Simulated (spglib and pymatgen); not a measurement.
```yaml
crystal:
  lattice:
    - [4.99396, 0.00000, 0.00000]
    - [-2.49698, 4.32490, 0.00000]
    - [0.00000, 0.00000, 6.82816]
  atoms:
    - { symbol: Dy, position: [0.00000, 0.00000, 0.00000] }
    - { symbol: Dy, position: [0.00000, 0.00000, 0.50000] }
    - { symbol: Co, position: [0.66667, 0.33333, 0.00000] }
    - { symbol: Co, position: [0.33333, 0.66667, 0.00000] }
    - { symbol: Co, position: [0.50000, 0.50000, 0.71165] }
    - { symbol: Co, position: [0.50000, 0.50000, 0.28835] }
    - { symbol: Co, position: [0.00000, 0.50000, 0.71165] }
    - { symbol: Co, position: [0.00000, 0.50000, 0.28835] }
    - { symbol: Co, position: [0.50000, 0.00000, 0.71165] }
    - { symbol: Co, position: [0.50000, 0.00000, 0.28835] }
    - { symbol: B, position: [0.66667, 0.33333, 0.50000] }
    - { symbol: B, position: [0.33333, 0.66667, 0.50000] }
```

### Question
Give the reciprocal lattice vectors (with 2π) and the volume of the Brillouin zone.

### Answer
rows in 1/Å:
```
1.2582  0.7264  0.0000
0.0000  1.4528  0.0000
0.0000  0.0000  0.9202
```

Zone volume 1.682 Å⁻³.

### Question
Reduce the Γ-centred 12×12×6 Monkhorst–Pack mesh by symmetry and time reversal: how many points are left?

### Answer
76 of 864.

### Question
Which high-symmetry points and path would a band plot use?

### Answer
Several could match; the one computed here: the path of Hinuma et al. (seekpath, lattice type hP2): Γ–M, M–K, K–Γ, Γ–A, A–L, L–H, H–A, L–M, H–K.

```tsv
point	k1	k2	k3
Γ	0.0000	0.0000	0.0000
M	0.5000	0.0000	0.0000
K	0.3333	0.3333	0.0000
A	0.0000	0.0000	0.5000
L	0.5000	0.0000	0.5000
H	0.3333	0.3333	0.5000
```

Coordinates from mp-1103593 of the Materials Project (computed, not measured). Analysis: spglib and pymatgen, 0.01 Å.
